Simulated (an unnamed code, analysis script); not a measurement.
# Calculated records

## GdPd3: E(q) by the generalised Bloch theorem

Symmetry: Pm-3m, No. 221, cubic system. The conventional cell has a = 4.080 Å, b = 4.080 Å, c = 4.080 Å, α = 90.00°, β = 90.00°, γ = 90.00°. Nearest to Gd lie 12 Pd at 2.88 Å. Pd has 4 Gd at 2.88 Å and 8 Pd at 2.88 Å nearest. Farther neighbours are not listed.

| Item | Value |
| --- | --- |
| method | PBEsol with U = 6 eV on Gd f (ortho-atomic projectors), PAW set soft_1 (files made for PBE); spin spirals by the generalised Bloch theorem, no spin–orbit coupling (and 2 further levels or steps) |
| program | unnamed code and analysis script 1 |
| settings of one run | cutoff 420 eV, 8×8×8 k-mesh, Fermi-Dirac occupations, smearing width 0.05 eV, cone angle 90 °, wavevectors 8, starting moments 7.03 0 0 0 μB |
| notes | The database entry behind the starting cell differs from later determinations by our own check (about 0.3 % short). The program’s warnings: filled band counts differ across k points and symmetry auto disabled. No spin model is given, since a fit of a few shells misses single points by over 4 % of their range. |
| lowest point of the path | q = (0.5, 0.5, 0), -3.76 meV a magnetic atom from q = 0 |
| highest point | 0 meV a magnetic atom |

The state at q = (0.5, 0.5, 0) lies 3.76 meV a magnetic atom below the ferromagnetic start, so that start is not the lowest state; a flat spiral with q made of halves, on one magnetic atom a cell, is a collinear order of a doubled cell. The moments change by at most 1 % from their size at q = 0, so they are nearly rigid.

Wall times in the study that this comes from, which may hold more runs than are used here (unnamed code, GdPd3, 4 atoms, cutoff 420 eV), on shared hosts:

| run | level | k-mesh | hardware | runs | wall time |
| --- | --- | --- | --- | --- | --- |
| SCF | PBEsol+U, spin-polarised | 8×8×8 | 2 threads of Arm Neoverse V2 | 1 | 9.2 s |
| SCF, from a saved state | PBEsol+U, spin-polarised | 10×10×10 | 4 threads of Arm Neoverse V2 | 1 | 5 s |
| SCF, from a saved state | PBEsol+U, spin spiral | 8×8×8 | 2 threads of Arm Neoverse V2 | 8 | 6.2 to 9 min each |

Each time is that of one step. Some steps read the files of earlier runs, which need not all be listed here.

[Hosts, paths, dates, database ids (printed as entryN), source tags and the programs' standing remarks are cut or masked in the printed files.]
